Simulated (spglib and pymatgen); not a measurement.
An unreduced description of a crystal follows.

```yaml
crystal:
  lattice:
    - [2.40298, 1.63884, -3.16403]
    - [-4.43526, -4.11080, 0.34020]
    - [-4.03605, 12.88398, -5.14865]
  atoms:
    - { symbol: Ca, position: [0.15790, 0.56243, 0.37871] }
    - { symbol: Ca, position: [0.36632, 0.20822, 0.67029] }
    - { symbol: Ca, position: [0.94948, 0.91664, 0.08713] }
    - { symbol: Ga, position: [0.27590, 0.75343, 0.76071] }
    - { symbol: Ga, position: [0.46878, 0.65699, 0.56783] }
    - { symbol: Ga, position: [0.06138, 0.11069, 0.47523] }
    - { symbol: Ga, position: [0.65718, 0.81279, 0.87943] }
    - { symbol: Ga, position: [0.25442, 0.01417, 0.28219] }
    - { symbol: Ga, position: [0.03990, 0.37143, 0.99671] }
    - { symbol: Ga, position: [0.84702, 0.46787, 0.18959] }
    - { symbol: Ga, position: [0.65862, 0.31207, 0.87799] }
```

### Question
Find the space group, the conventional cell and the occupied Wyckoff positions.

### Answer
Orthorhombic, point group mmm, Pearson symbol oI22; the primitive cell holds 11 atoms. Sites, in one of the equivalent choices of origin:

Space group Immm (No. 71); a = 4.2679 Å, b = 4.2978 Å, c = 25.5093 Å, α = β = γ = 90.00°

| atom | site | symmetry | x | y | z |
|---|---|---|---|---|---|
| Ca | 2a | mmm | 0.0000 | 0.0000 | 0.0000 |
| Ca | 4j | mm2 | 0.5000 | 0.0000 | 0.1458 |
| Ga | 4i | mm2 | 0.0000 | 0.0000 | 0.2504 |
| Ga | 4i | mm2 | 0.0000 | 0.0000 | 0.4517 |
| Ga | 4j | mm2 | 0.0000 | 0.5000 | 0.0946 |
| Ga | 4j | mm2 | 0.0000 | 0.5000 | 0.1910 |

Coordinates from mp-12611 of the Materials Project (computed, not measured). By spglib and pymatgen, symprec 0.01 Å.
